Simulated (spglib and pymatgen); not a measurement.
Space group P4/mmm (No. 123); a = b = 3.9069 Å, c = 15.9559 Å, α = β = γ = 90.00°

| atom | site | symmetry | x | y | z |
|---|---|---|---|---|---|
| Ba | 2h | 4mm | 0.5000 | 0.5000 | 0.2326 |
| Tb | 1c | 4/mmm | 0.5000 | 0.5000 | 0.0000 |
| Tb | 1d | 4/mmm | 0.5000 | 0.5000 | 0.5000 |
| Ti | 2g | 4mm | 0.0000 | 0.0000 | 0.3766 |
| Cu | 2g | 4mm | 0.0000 | 0.0000 | 0.1022 |
| O | 1b | 4/mmm | 0.0000 | 0.0000 | 0.5000 |
| O | 4i | 2mm. | 0.0000 | 0.5000 | 0.3911 |
| O | 2g | 4mm | 0.0000 | 0.0000 | 0.2590 |
| O | 4i | 2mm. | 0.0000 | 0.5000 | 0.0912 |

Q: Do the factor-group analysis of the Γ-point phonons.

A: Point group 4/mmm, 19 atoms in the primitive cell, 57 modes. Γ = 6A1g + 2B1g + 8Eg + 9A2u + 2B2u + 11Eu. Acoustic: A2u + Eu. IR active: 8A2u + 10Eu. Raman active: 6A1g + 2B1g + 8Eg. Silent: 2B2u. (Labels as in phonopy's character tables, standard setting.)

Coordinates from mp-505223 of the Materials Project (computed, not measured). By spglib and pymatgen, symprec 0.01 Å.
